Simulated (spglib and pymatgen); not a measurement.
Simulated powder pattern, Co Kα, λ = 1.79026 Å (kinematic, ideal powder, no thermal factors, no anomalous dispersion; the 14 strongest lines at most, above 1 %, up to 2θ = 90°):

| 2θ (°) | I/Imax (%) |
|---|---|
| 25.62 | 16 |
| 29.68 | 100 |
| 30.11 | 67 |
| 37.30 | 73 |
| 38.12 | 23 |
| 39.94 | 28 |
| 42.79 | 59 |
| 47.41 | 21 |
| 49.04 | 15 |
| 55.82 | 33 |
| 58.66 | 16 |
| 61.85 | 15 |
| 69.78 | 17 |
| 83.57 | 14 |

Task: To which candidate does the pattern belong?
A. Nb3CrS6, P6₃22 (No. 182), a = b = 5.8043 Å, c = 12.2212 Å, α = β = 90.00°, γ = 120.00°
B. Ba3(CrS3)2, R-3c, hexagonal axes (No. 167), a = b = 11.9373 Å, c = 12.9334 Å, α = β = 90.00°, γ = 120.00°
C. NdCrS3, Pnma (No. 62), a = 7.8150 Å, b = 3.7819 Å, c = 13.0541 Å, α = β = γ = 90.00°
D. TlCr3S5, C2/m (No. 12), a = 19.5170 Å, b = 3.5034 Å, c = 12.0933 Å, α = γ = 90.00°, β = 122.40°

Result: B, Ba3(CrS3)2, R-3c, hexagonal axes (No. 167), a = b = 11.9373 Å, c = 12.9334 Å, α = β = 90.00°, γ = 120.00°

Other candidates: NdCrS3, DFT-relaxed, Materials Project mp-15931; Nb3CrS6, DFT-relaxed, Materials Project mp-1189260; TlCr3S5, DFT-relaxed, Materials Project mp-542443.

Structure: Materials Project mp-30904, relaxed with DFT. Worked out with spglib and pymatgen to 0.01 Å.
